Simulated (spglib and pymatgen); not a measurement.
# GdCoSi3: a form to analyse

Space group I4mm (No. 107); a = 4.072 Å, b = 4.072 Å, c = 9.636 Å, α = 90.00°, β = 90.00°, γ = 90.00°

| atom | site | symmetry | x | y | z |
|---|---|---|---|---|---|
| Gd | 2a | 4mm | 0.0000 | 0.0000 | 0.0024 |
| Co | 2a | 4mm | 0.0000 | 0.0000 | 0.6612 |
| Si | 2a | 4mm | 0.0000 | 0.0000 | 0.4298 |
| Si | 4b | 2mm. | 0.0000 | 0.5000 | 0.2618 |

Q: List the spots of the zero-order Laue zone for the beam along [210].

A: one of each Friedel pair, out to 0.91 1/Å (kinematic intensities, thin crystal, no double diffraction; above 0.5 % of the strongest):

| hkl | g (1/Å) | d (Å) | I (%) |
|---|---|---|---|
| 002 | 0.208 | 4.818 | 7.3 |
| 004 | 0.415 | 2.409 | 100 |
| 1 -2 1 | 0.559 | 1.789 | 7.8 |
| 1 -2 -1 | 0.559 | 1.789 | 7.8 |
| 006 | 0.623 | 1.606 | 15 |
| 1 -2 3 | 0.631 | 1.584 | 51 |
| 1 -2 -3 | 0.631 | 1.584 | 51 |
| 1 -2 5 | 0.756 | 1.324 | 27 |
| 1 -2 -5 | 0.756 | 1.324 | 27 |
| 008 | 0.830 | 1.205 | 30 |
| 1 -2 7 | 0.911 | 1.098 | 9.5 |
| 1 -2 -7 | 0.911 | 1.098 | 9.5 |

Structure: Materials Project mp-1069379, relaxed with DFT. Worked out with spglib and pymatgen to 0.01 Å.
